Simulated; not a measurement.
# Lattice dynamics of (CdS)1(CuBr)2 [001] superlattice, started as zinc blende, part 2 of 2

Aim: the vibrations of (CdS)1(CuBr)2 [001] superlattice, started as zinc blende, their spectra, and whether the structure is stable.

DFT LDA, scalar-relativistic, plane waves, PAW.

So far. Step 4 (Relaxing to small forces for the phonons): The largest force component left is 0.73 meV/Å and the pressure is 0.001 GPa, within the tolerances set. The cell now holds 22.00 Å³/atom. The relaxed cell has a, b, c = 3.959, 4.023, 16.578 Å (conventional setting).

The structure was built from a prototype and need not be the compound's stable phase.

## (5) Modes at Γ

The zone centre is the only wavevector solved here; it holds the modes that light can see, as far as symmetry allows. No field response is asked.

The input, input.yaml:

```yaml
crystal:
  lattice:
    - [2.8446097425, 2.8446097425, 0.0]
    - [-2.799585833, 2.799585833, 0.0]
    - [2.8220977878, 0.0225119547, 8.2892485465]
  atoms:
    - { symbol: Br, position: [0.752367664, 0.747632336, 0.495264672] }
    - { symbol: Br, position: [0.0936594686, 0.4063405314, 0.8126810629] }
    - { symbol: Cd, position: [-0.0187330943, 0.0187330943, 0.0374661886] }
    - { symbol: Cu, position: [0.3456043717, 0.6543956283, 0.3087912567] }
    - { symbol: Cu, position: [0.6760488607, 0.3239511393, 0.6479022786] }
    - { symbol: S, position: [0.4010527294, 0.0989472706, 0.1978945412] }
kpoints:
  mp_grid: { grid: [8, 8, 8] }
hamiltonian:
  xc: lda
scf:
  occupations: { method: gaussian, width: 0.01 }
output:
  eigenvalues: true
phonons:
  method: dfpt
```

Run with:

```sh
> dft run input.yaml --threads 4 --pin off --max-ram 14336MiB --backend cpu --events-out ev --progress --plain --runs-dir out
```

Numbers of over 12 decimals in the logs are rounded to 6 here.

The program printed:

```text
Warning: crystal.symmetry: narrowed to the stabiliser of the run's FFT grids — unitary ops 4 → 1. A phonons.method: dfpt run fills in the rows of the dynamical matrix that it does not solve by its symmetry operations, which is exact only for operations that map its FFT grids onto themselves: filled in by any other, the frequencies could depend on the order in which like atoms are typed, or, by more than the grids' own error, on where the crystal sits among the grids' points. Excluded: 3 operations. The run can therefore solve more perturbations, solve them on more k-points, or both, and cost more. [rest of the remark cut]
[...]
Crystal: 6 atoms, lattice volume = 132.027 Å³
Basis set: ecut = 420 eV, 2595 PW (Γ), exchange–correlation on 54×54×120 points (8 copies of the dense FFT grid, shifted against one another)
Bands: 47, of which v1, the nominal top of the filled ones, is band 39 counted from 1 (38 counted from 0)
Symmetry: 4 space group operations
k-points: 260 of 512 (irreducible under 1 space group operation, time reversal used)
[...]
SCF iter   1: F=—  HF=-27488.679468 eV  |F-HF|=—  |Δ(HF+E_count)|=         —  Δρ=1.19e-2  dr2=1.17e-1  ethr=1.77e-3  ⟨swp⟩=7.0  Hψ=51032  notcnv=0
[...]
SCF iter  14: F=-27488.648627 eV  HF=-27488.648627 eV  |F-HF|=2.18e-11  |Δ(HF+E_count)|=    0.00e0  Δρ=4.76e-8  dr2=2.00e-12  ethr=1.00e-12  ⟨swp⟩=11.5  Hψ=63290  notcnv=0
SCF 1 converged in 14 iterations: F = -27488.648627 eV  dr2 = 2.00e-12
[...]
DFPT response loops at Γ: preconditioner auto → Resta (q_TF=auto, 2.499 Å⁻¹)  ε∞=16.5 (no band partly filled); β = 1.00, the filter's whole step (`scf.mixing.beta` (0.50) is not read by the response loops at its default; to damp them type it under 1.00, their step now; it binds the ground state too); Broyden in place of MSR1
SCF converged after 14 iterations
Free energy (F): -27488.648627 eV
[...]
Internal energy: -27488.648627 eV  (E = F + TS)
E sigma→0 (E₀):  -27488.648627 eV
Fermi energy:    8.020375 eV
[...]
--- Band table (eV; the first three rows and the last of 260) ---
  k-point 0: bands = [... 35 lower, 6.9092, 7.5975, 7.7960, 7.9103, 8.1304, 10.6326, 11.1416, 11.5030, ... 4 higher]
  k-point 1: bands = [... 35 lower, 6.9252, 7.5723, 7.6028, 7.8911, 8.3842, 10.5643, 11.1641, 11.5306, ... 4 higher]
  k-point 2: bands = [... 35 lower, 6.9662, 7.3627, 7.5058, 7.8421, 8.7910, 10.4225, 11.1029, 11.5831, ... 4 higher]
  k-point 259: bands = [... 35 lower, 6.1956, 6.2277, 6.4985, 6.7354, 10.0201, 10.6915, 11.5402, 12.3013, ... 4 higher]
--- Phonons (Γ-DFPT): 18 representative perturbations + reference, on 260 of 512 k-points (Σ response iterations 66) ---
  ASR residual: 5.995e-5 → 0.000e0 eV/Å²; symmetrization residual: 1.397e-5 eV/Å²
  The last average, over the group as it would stand without the narrowing to the FFT grids, took up to 1.962e-5 eV/Å² of the zone centre's force constants
  ASR residual per site (eV/Å²): 2.51e-5 1.24e-5 1.99e-5 6.00e-5 2.26e-5 2.51e-5
  Γ frequencies (cm⁻¹): 0.00 0.00 0.00 32.85 36.37 47.04 54.11 102.87 107.07 116.31 118.23 145.99 151.07 168.60 207.03 279.52 332.81 352.77
  non-analytic LO–TO correction: not included (Born effective charges unavailable; polar crystals: no LO–TO splitting at Γ)
```

It took 15 min on 4 threads of Arm Neoverse V2, shared host; peak memory 4.5 GiB; 58 min of CPU time.

Reading the cycles: dr2 is the Hartree energy of the density residual (eV), the measure of convergence; HF is the Harris–Foulkes estimate of the energy, which meets the free energy F at convergence.

Numbers from this step:

* sum-rule residual before enforcement: 6.00e-5 eV/Å²
* point group: mm2
* highest optical mode at the zone centre (no LO-TO term): 352.8 cm⁻¹
* lowest optical zone-centre mode: 32.85 cm⁻¹

Without the LO-TO term. Patterns of degenerate modes are one choice out of their space. The modes at Γ (shares of kinetic energy by element, %):

| mode | frequency (cm⁻¹) | symmetry | Br % | Cd % | Cu % | S % |
| --- | --- | --- | --- | --- | --- | --- |
| 1 | 0.0 | acoustic | 37 | 26 | 29 | 7 |
| 2 | 0.0 | acoustic | 37 | 26 | 29 | 7 |
| 3 | 0.0 | acoustic | 37 | 26 | 29 | 7 |
| 4 | 32.9 | B1 | 11 | 49 | 29 | 11 |
| 5 | 36.4 | B2 | 29 | 7 | 63 | 1 |
| 6 | 47.0 | B2 | 5 | 44 | 42 | 9 |
| 7 | 54.1 | B1 | 26 | 2 | 61 | 11 |
| 8 | 102.9 | B2 | 66 | 5 | 28 | 0 |
| 9 | 107.1 | A1 | 18 | 15 | 63 | 3 |
| 10 | 116.3 | B1 | 73 | 23 | 4 | 0 |
| 11 | 118.2 | A1 | 23 | 25 | 51 | 0 |
| 12 | 146.0 | B2 | 63 | 0 | 37 | 0 |
| 13 | 151.1 | A1 | 44 | 12 | 44 | 0 |
| 14 | 168.6 | A1 | 75 | 14 | 9 | 2 |
| 15 | 207.0 | B1 | 53 | 0 | 47 | 0 |
| 16 | 279.5 | A1 | 2 | 8 | 3 | 87 |
| 17 | 332.8 | B2 | 0 | 18 | 0 | 82 |
| 18 | 352.8 | B1 | 0 | 0 | 30 | 70 |

Displacements in mode 4 (32.9 cm⁻¹), the largest set to 1:
```
Br1  0.38 -0.38  0.00
Br2 -0.42  0.42  0.00
Cd3 -1.00  1.00  0.00
Cu4  0.92 -0.92  0.00
Cu5  0.45 -0.45  0.00
S6   0.88 -0.88  0.00
```

Displacements in mode 14 (168.6 cm⁻¹), the largest set to 1:
```
Br1  0.00  0.00 -0.76
Br2  0.00  0.00  1.00
Cd3  0.00  0.00 -0.45
Cu4  0.00  0.00  0.46
Cu5  0.00  0.00  0.20
S6   0.00  0.00 -0.31
```

Before it was imposed, the acoustic sum rule was missed by 6.0e-5 eV/Å². Small misses are needed for a sound result but don't prove that mesh and cutoff are converged. The lowest optical mode is real, 32.9 cm⁻¹.

## (6) Another isotope, element Br, natural mass 79.904 amu

An isotope changes the mass and not the force constants, so no new electronic calculation is needed; the shifts show which modes move this element.

The same force constants with the mass of Br changed from 79.904 to 80.916 u (phonopy, no LO-TO term). Both lists are sorted by frequency; levels can cross, so a row need not hold one and the same mode. Modes under 3 cm⁻¹ are left out. Isotope shifts, by row:

| q | rank | natural mass (cm⁻¹) | changed mass (cm⁻¹) |
| --- | --- | --- | --- |
| 0 0 0 | 4 | 32.85 | 32.82 |
| 0 0 0 | 5 | 36.37 | 36.31 |
| 0 0 0 | 6 | 47.04 | 47.02 |
| 0 0 0 | 7 | 54.11 | 54.02 |
| 0 0 0 | 8 | 102.9 | 102.4 |
| 0 0 0 | 9 | 107.1 | 107 |
| 0 0 0 | 10 | 116.3 | 115.8 |
| 0 0 0 | 11 | 118.2 | 118.1 |
| 0 0 0 | 12 | 146 | 145.4 |
| 0 0 0 | 13 | 151.1 | 150.7 |
| 0 0 0 | 14 | 168.6 | 167.8 |
| 0 0 0 | 15 | 207 | 206.3 |
| 0 0 0 | 16 | 279.5 | 279.5 |
| 0 0 0 | 17 | 332.8 | 332.8 |
| 0 0 0 | 18 | 352.8 | 352.8 |

A mode of this element alone would shift by -0.63 %. The highest zone-centre frequency without the field goes from 352.8 to 352.8 cm⁻¹ (+0.0 %). The product of the frequency ratios over all optical modes at Γ is 0.970; the product rule, (m/m′)^(3k/2) (M′/M)^(3/2) with k = 2 such atoms and M the mass of the cell, gives 0.970.

## (7) Another isotope, element Cd, natural mass 112.414 amu

The same for Cd, from 112.41 to 115.90 u.

The same force constants with the mass of Cd changed from 112.414 to 115.905 u (phonopy, no LO-TO term). Both lists are sorted by frequency; levels can cross, so a row need not hold one and the same mode. Modes under 3 cm⁻¹ are left out. Isotope shifts, by row:

| q | rank | natural mass (cm⁻¹) | changed mass (cm⁻¹) |
| --- | --- | --- | --- |
| 0 0 0 | 4 | 32.85 | 32.6 |
| 0 0 0 | 5 | 36.37 | 36.34 |
| 0 0 0 | 6 | 47.04 | 46.72 |
| 0 0 0 | 7 | 54.11 | 54.09 |
| 0 0 0 | 8 | 102.9 | 102.8 |
| 0 0 0 | 9 | 107.1 | 106.8 |
| 0 0 0 | 10 | 116.3 | 115.9 |
| 0 0 0 | 11 | 118.2 | 117.8 |
| 0 0 0 | 12 | 146 | 146 |
| 0 0 0 | 13 | 151.1 | 150.8 |
| 0 0 0 | 14 | 168.6 | 168.3 |
| 0 0 0 | 15 | 207 | 207 |
| 0 0 0 | 16 | 279.5 | 279.2 |
| 0 0 0 | 17 | 332.8 | 331.9 |
| 0 0 0 | 18 | 352.8 | 352.8 |

A mode of this element alone would shift by -1.52 %. The highest zone-centre frequency without the field goes from 352.8 to 352.8 cm⁻¹ (+0.0 %). The product of the frequency ratios over all optical modes at Γ is 0.967; the product rule, (m/m′)^(3k/2) (M′/M)^(3/2) with k = 1 such atoms and M the mass of the cell, gives 0.967.

## (8) Isotope substitution, element Cu, natural mass 63.546 amu

The same for Cu, from 63.55 to 64.93 u.

The same force constants with the mass of Cu changed from 63.546 to 64.928 u (phonopy, no LO-TO term). Both lists are sorted by frequency; levels can cross, so a row need not hold one and the same mode. Modes under 3 cm⁻¹ are left out. Isotope shifts, by row:

| q | rank | natural mass (cm⁻¹) | changed mass (cm⁻¹) |
| --- | --- | --- | --- |
| 0 0 0 | 4 | 32.85 | 32.74 |
| 0 0 0 | 5 | 36.37 | 36.13 |
| 0 0 0 | 6 | 47.04 | 46.83 |
| 0 0 0 | 7 | 54.11 | 53.75 |
| 0 0 0 | 8 | 102.9 | 102.6 |
| 0 0 0 | 9 | 107.1 | 106.3 |
| 0 0 0 | 10 | 116.3 | 116.3 |
| 0 0 0 | 11 | 118.2 | 117.6 |
| 0 0 0 | 12 | 146 | 145.4 |
| 0 0 0 | 13 | 151.1 | 150.4 |
| 0 0 0 | 14 | 168.6 | 168.4 |
| 0 0 0 | 15 | 207 | 206 |
| 0 0 0 | 16 | 279.5 | 279.4 |
| 0 0 0 | 17 | 332.8 | 332.8 |
| 0 0 0 | 18 | 352.8 | 351.6 |

A mode of this element alone would shift by -1.07 %. The highest zone-centre frequency without the field goes from 352.8 to 351.6 cm⁻¹ (-0.3 %). The product of the frequency ratios over all optical modes at Γ is 0.947; the product rule, (m/m′)^(3k/2) (M′/M)^(3/2) with k = 2 such atoms and M the mass of the cell, gives 0.947.

## (9) Isotope substitution, element S, natural mass 32.06 amu

The same for S, from 32.06 to 33.97 u.

The same force constants with the mass of S changed from 32.060 to 33.968 u (phonopy, no LO-TO term). Both lists are sorted by frequency; levels can cross, so a row need not hold one and the same mode. Modes under 3 cm⁻¹ are left out. Isotope shifts, by row:

| q | rank | natural mass (cm⁻¹) | changed mass (cm⁻¹) |
| --- | --- | --- | --- |
| 0 0 0 | 4 | 32.85 | 32.74 |
| 0 0 0 | 5 | 36.37 | 36.36 |
| 0 0 0 | 6 | 47.04 | 46.91 |
| 0 0 0 | 7 | 54.11 | 53.93 |
| 0 0 0 | 8 | 102.9 | 102.9 |
| 0 0 0 | 9 | 107.1 | 107 |
| 0 0 0 | 10 | 116.3 | 116.3 |
| 0 0 0 | 11 | 118.2 | 118.2 |
| 0 0 0 | 12 | 146 | 146 |
| 0 0 0 | 13 | 151.1 | 151.1 |
| 0 0 0 | 14 | 168.6 | 168.5 |
| 0 0 0 | 15 | 207 | 207 |
| 0 0 0 | 16 | 279.5 | 272.6 |
| 0 0 0 | 17 | 332.8 | 325.1 |
| 0 0 0 | 18 | 352.8 | 345.8 |

A mode of this element alone would shift by -2.85 %. The highest zone-centre frequency without the field goes from 352.8 to 345.8 cm⁻¹ (-2.0 %). The product of the frequency ratios over all optical modes at Γ is 0.923; the product rule, (m/m′)^(3k/2) (M′/M)^(3/2) with k = 1 such atoms and M the mass of the cell, gives 0.923.

## (10) Outcome

| Property | Result |
| --- | --- |
| space group after relaxation (within 0.01 Å) | Imm2 |
| volume per atom | 22.0 Å³ |
| gap on the k-mesh | 0.220 eV |
| highest optical mode at the zone centre (no LO-TO term) | 353 cm⁻¹ |
| lowest optical zone-centre mode | 32.9 cm⁻¹ |
| imaginary modes at Γ (the only wavevector solved) | none |

In words: The structure is stable against zone-centre distortions, since no mode there is imaginary; other wavevectors were not solved, so zone-boundary instabilities are untested. Without the field, the optical modes at Γ span 33 to 353 cm⁻¹. No dispersion was computed. The highest mode in this list at Γ, 352.8 cm⁻¹, has its largest share on S (70 % of the kinetic energy). The starting cell was built on a prototype and not taken from a measurement, so the phase need not exist. These are harmonic frequencies at zero temperature: anharmonic shifts, linewidths and thermal expansion are left out.

[Logs are printed without paths, hosts, clocks, repeated set-up lines and the standing remarks that a program may print on its own settings, such as how far it seeks lower states.]

[Hosts, paths, dates, database ids (printed as entryN), source tags and the programs' standing remarks are cut or masked in the printed files.]
